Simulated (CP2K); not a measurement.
A self-consistent single point of the (100) slab of BaHfO3 (cut from a parent of space group no. 221; 10 atoms in the cell) with CP2K.

Method: PBE, GPW, DZVP-MOLOPT-SR-GTH basis, GTH-PBE potentials (GTH_POTENTIALS) (CP2K 2026.2).

The change in words: vacuum of 6 angstrom (first run: 14 Å); SURFACE_DIPOLE_CORRECTION: default → T. Reference geometry:
```
CELL_PARAMETERS angstrom
      4.19085     0.00000     0.00000
      0.00000     4.19085     0.00000
      0.00000     0.00000    20.28632
ATOMIC_POSITIONS crystal
  Ba 0.00000 0.00000 0.44836
  Hf 0.50000 0.50000 0.34506
  O  0.00000 0.50000 0.34506
  O  0.50000 0.50000 0.44836
  O  0.50000 0.00000 0.34506
  Ba 0.00000 0.00000 0.65494
  Hf 0.50000 0.50000 0.55165
  O  0.00000 0.50000 0.55165
  O  0.50000 0.50000 0.65494
  O  0.50000 0.00000 0.55165
```

Reference input (self-consistent single point, DFT PBE, GPW, DZVP-MOLOPT-SR-GTH basis, GTH-PBE potentials (GTH_POTENTIALS)): CUTOFF = 500 Ry; REL_CUTOFF = 50 Ry; SMEAR/METHOD = FERMI_DIRAC; ELECTRONIC_TEMPERATURE = 580.23 K; KPOINTS/SCHEME = MONKHORST-PACK 3 3 1; XC_FUNCTIONAL = PBE; Ba/BASIS_SET = DZVP-MOLOPT-SR-GTH; Ba/POTENTIAL = GTH-PBE-q10; Hf/BASIS_SET = DZVP-MOLOPT-SR-GTH; Hf/POTENTIAL = GTH-PBE-q12; O/BASIS_SET = DZVP-MOLOPT-SR-GTH; O/POTENTIAL = GTH-PBE-q6. This run's input differs from it in these lines:

```diff
@@ -11,2 +11,4 @@
     POTENTIAL_FILE_NAME GTH_POTENTIALS
+    SURFACE_DIPOLE_CORRECTION T
+    SURF_DIP_DIR Z
     &QS
@@ -65,3 +67,3 @@
       B 0.00000000 4.19085000 0.00000000
-      C 0.00000000 0.00000000 20.28631900
+      C 0.00000000 0.00000000 12.28632500
       PERIODIC XYZ
@@ -69,12 +71,12 @@
     &COORD
-      Ba       0.00000000     0.00000000     9.09551313
-      Hf       2.09542500     2.09542500     6.99999723
-      O        0.00000000     2.09542500     6.99999723
-      O        2.09542500     2.09542500     9.09551313
-      O        2.09542500     0.00000000     6.99999723
-      Ba       0.00000000     0.00000000    13.28632177
-      Hf       2.09542500     2.09542500    11.19090730
-      O        0.00000000     2.09542500    11.19090730
-      O        2.09542500     2.09542500    13.28632177
-      O        2.09542500     0.00000000    11.19090730
+      Ba       0.00000000     0.00000000     5.09551985
+      Hf       2.09542500     2.09542500     3.00000112
+      O        0.00000000     2.09542500     3.00000112
+      O        2.09542500     2.09542500     5.09551985
+      O        2.09542500     0.00000000     3.00000112
+      Ba       0.00000000     0.00000000     9.28632388
+      Hf       2.09542500     2.09542500     7.19091572
+      O        0.00000000     2.09542500     7.19091572
+      O        2.09542500     2.09542500     9.28632388
+      O        2.09542500     0.00000000     7.19091572
     &END COORD
```

Output (repeated stretches shortened):

```
 SCF WAVEFUNCTION OPTIMIZATION

  Step     Update method      Time    Convergence         Total energy    Change

 *******************************************************************************
 *   ___                                                                       *
 *  /   \                                                                      *
 * [ABORT]                                                                     *
 *  \___/       Dipole correction needs more vacuum space above the surface    *
 *    |                                                                        *
   [... lines left out ...]
 * / \                                                    surface_dipole.F:207 *
 *******************************************************************************

 ===== Routine Calling Stack =====

            9 calc_dipsurf_potential
            8 qs_ks_build_kohn_sham_matrix
            7 rebuild_ks_matrix
            6 qs_ks_update_qs_env
            5 scf_env_do_scf_inner_loop
            4 scf_env_do_scf
            3 qs_energies
            2 qs_forces
            1 CP2K
Abort(1) on node 0 (rank 0 in comm 0): application called MPI_Abort(MPI_COMM_WORLD, 1) - process 0
```

The program stopped with an error. 

The starting cell has typed, rounded lattice constants, without a prior relaxation at this level. The slab is cut from that crystal, and its faces are unrelaxed. Its lattice was rescaled by up to half a per cent. Values carry the incompleteness of an atom-centred basis.
